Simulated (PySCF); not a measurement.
Gas-phase reaction: CH₃CHF₂ + CH₂FCF₃ = 2 CH₂CHF + 2 F₂

Computed with PySCF and rigid-rotor harmonic-oscillator thermochemistry at 1 bar. † marks an energy on the PBE0/def2-TZVP geometry and frequencies. MP2 freezes the core. All species are closed-shell singlets. MP2 isn't extrapolated to the basis-set limit.

```csv
level,"ΔH°(298 K), kJ"
HF/def2-TZVP†,1232
M06-2X/def2-TZVP†,1187
MP2/def2-SVP†,1206
PBE0/def2-QZVP†,?
ωB97X-V/def2-TZVP†,?
```

Question: Some entries are withheld; supply them.

Answer: 
- PBE0/def2-QZVP†, ΔH°(298 K), kJ: 1155
- ωB97X-V/def2-TZVP†, ΔH°(298 K), kJ: 1163
